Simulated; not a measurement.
Molecule: sum formula WOCl₂, charge 0, multiplicity 3. The spin state was set by rule; other spins were not relaxed. 
Coordinates optimised at B3LYP-D3(BJ)/def2-TZVP:
```xyz
4

W     -0.1567    -0.1400    -0.0267
O     -1.4054    -1.2558    -0.2397
Cl    -0.4047     1.9865    -0.8384
Cl     1.7479    -0.7862     1.0675
```
Charge 0, spin multiplicity 3.

Quantity: vertical ionisation energy (to the doublet state of charge +1; each state is the SCF solution reached for its spin; the UHF <S^2> is 1.11 for the doublet (pure: 0.75) and 2.12 for the triplet (pure: 2.00); for the doublet T1 is 0.054), in eV. Correlated levels leave the core frozen unless marked. Open shells are spin-unrestricted. Spin-orbit coupling is left out. The frozen core is the preceding noble-gas configuration, with the filled d and f shells of earlier blocks. Past Kr the def2 sets carry scalar-relativistic core potentials. CBS marks a two-point X^-3 extrapolation of the correlation energy; Hartree-Fock from the larger set. The bracket is a focal-point correction in the basis named.

| level | program | vertical ionisation energy (eV) |
|---|---|---|
| BHLYP/def2-TZVPD | unnamed code | … |
| wB97X-V/def2-TZVPD | unnamed code | 9.12 |
| SCS-MP2/def2-SVPD | unnamed code | 9.49 |
| RI-MP2/CBS(def2-TZVPPD,def2-QZVPPD)+[CCSD(T)-MP2]/def2-TZVPPD | unnamed code | … |

Problem. Some entries are withheld; supply them.

Solution. 
- BHLYP/def2-TZVPD, vertical ionisation energy (eV): 9.27
- RI-MP2/CBS(def2-TZVPPD,def2-QZVPPD)+[CCSD(T)-MP2]/def2-TZVPPD, vertical ionisation energy (eV): 8.98
